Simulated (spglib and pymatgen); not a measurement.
## LaErSe2: one structure

A powder of LaErSe₂ is trigonal.

Simulated powder pattern, Cu Kα1, λ = 1.54056 Å (kinematic, ideal powder, no thermal factors, no anomalous dispersion; the 18 strongest lines at most, above 1 %, up to 2θ = 90°):

```csv
2θ (°),I/Imax (%)
12.63,3.7
25.42,5.4
26.45,13
30.34,100
39.26,2.0
42.78,37
44.08,36
50.42,3.2
51.57,5.0
52.14,2.2
52.21,6.4
54.45,19
63.11,12
70.67,16
72.55,16
77.43,5.5
80.17,12
81.08,6.2
```

Task: Assign Miller indices and find the cell.

Result: Centring R, a = b = 4.105 Å, c = 21.005 Å, α = β = 90.00°, γ = 120.00°. Lines: 12.63° (0003), 25.42° (0006), 26.45° (0 1 -1 2), 30.34° (1 0 -1 4), 39.26° (1 0 -1 7), 42.78° (0 1 -1 8), 44.08° (1 1 -2 0), 50.42° (1 0 -1 10), 51.57° (1 1 -2 6), 52.14° (2 0 -2 2), 52.21° (0 0 0 12), 54.45° (0 2 -2 4), 63.11° (2 0 -2 8), 70.67° (1 1 -2 12), 72.55° (2 1 -3 4), 77.43° (1 0 -1 16), 80.17° (1 2 -3 8), 81.08° (3 0 -3 0). The structure behind the pattern has space group R-3m, hexagonal axes (No. 166); the lines alone need not fix it.

Coordinates from mp-1222885 of the Materials Project (computed, not measured). By spglib and pymatgen, symprec 0.01 Å.
